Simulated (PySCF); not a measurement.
Mo(NH)(F)2(Cl)2 (Cl2F2HMoN), SMILES [F][Mo]([Cl])([Cl])([F])=[NH], multiplicity 1.

The structure is a stationary point at B3LYP-D3(BJ)/def2-SVP. The spin state was assumed, not searched. The def2 effective core potentials stand for the cores of Mo; spin–orbit coupling is left out.

Level of theory: PySCF with B3LYP-D3(BJ)/def2-SVP.

Frequencies are harmonic and unscaled.

Computed vibrational spectrum:
```csv
mode,ν (cm⁻¹),IR (km/mol),Raman (Å⁴/amu),depolarisation,moving atoms (share of kinetic energy)
1,77,0.0,2.0,0.74,"Cl 61 %, F 32 %"
2,161,1.1,0.3,0.75,"Cl 60 %, Mo 21 %, F 18 %"
3,213,40.3,4.1,0.75,"F 50 %, N 31 %, Cl 10 %"
4,230,4.8,1.6,0.72,"F 52 %, Mo 29 %, Cl 12 %"
5,240,0.5,3.3,0.75,"F 31 %, N 27 %, H 16 %, Mo 13 %, Cl 12 %"
6,271,0.0,3.2,0.75,"F 74 %, Cl 26 %"
7,278,15.6,6.1,0.75,"N 37 %, H 32 %, F 25 %"
8,343,5.4,15.0,0.22,Cl 93 %
9,401,122.4,0.1,0.75,"Cl 59 %, Mo 38 %"
10,466,106.9,0.6,0.75,"H 63 %, N 33 %"
11,561,171.2,0.9,0.75,"H 73 %, N 25 %"
12,648,11.6,19.7,0.08,F 96 %
13,706,227.6,0.2,0.75,"F 72 %, Mo 28 %"
14,1089,70.4,35.2,0.12,"N 78 %, Mo 15 %"
15,3603,393.5,148.3,0.38,H 92 %
```
